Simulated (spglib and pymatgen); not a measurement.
K(SiPt)4 in I4

Space group I4 (No. 79); a = b = 8.4093 Å, c = 4.6146 Å, α = β = γ = 90.00°

```json
[
 {"atom": "K", "site": "2a", "symmetry": "4..", "x": "0.0000", "y": "0.0000", "z": "0.7024"},
 {"atom": "Si", "site": "8c", "symmetry": "1", "x": "0.3865", "y": "0.1142", "z": "0.4997"},
 {"atom": "Pt", "site": "8c", "symmetry": "1", "x": "0.1757", "y": "0.3273", "z": "0.4997"}
]
```

Question: List all atoms of the conventional cell.

Answer: 18 atoms, in fractional coordinates:

| atom | x | y | z |
|---|---|---|---|
| K | 0.0000 | 0.0000 | 0.7024 |
| K | 0.5000 | 0.5000 | 0.2024 |
| Si | 0.1135 | 0.3858 | 0.9997 |
| Si | 0.1142 | 0.6135 | 0.4997 |
| Si | 0.3858 | 0.8865 | 0.9997 |
| Si | 0.3865 | 0.1142 | 0.4997 |
| Si | 0.6135 | 0.8858 | 0.4997 |
| Si | 0.6142 | 0.1135 | 0.9997 |
| Si | 0.8858 | 0.3865 | 0.4997 |
| Si | 0.8865 | 0.6142 | 0.9997 |
| Pt | 0.1727 | 0.6757 | 0.9997 |
| Pt | 0.1757 | 0.3273 | 0.4997 |
| Pt | 0.3243 | 0.1727 | 0.9997 |
| Pt | 0.3273 | 0.8243 | 0.4997 |
| Pt | 0.6727 | 0.1757 | 0.4997 |
| Pt | 0.6757 | 0.8273 | 0.9997 |
| Pt | 0.8243 | 0.6727 | 0.4997 |
| Pt | 0.8273 | 0.3243 | 0.9997 |

Coordinates from mp-1223832 of the Materials Project (computed, not measured). By spglib and pymatgen, symprec 0.01 Å.
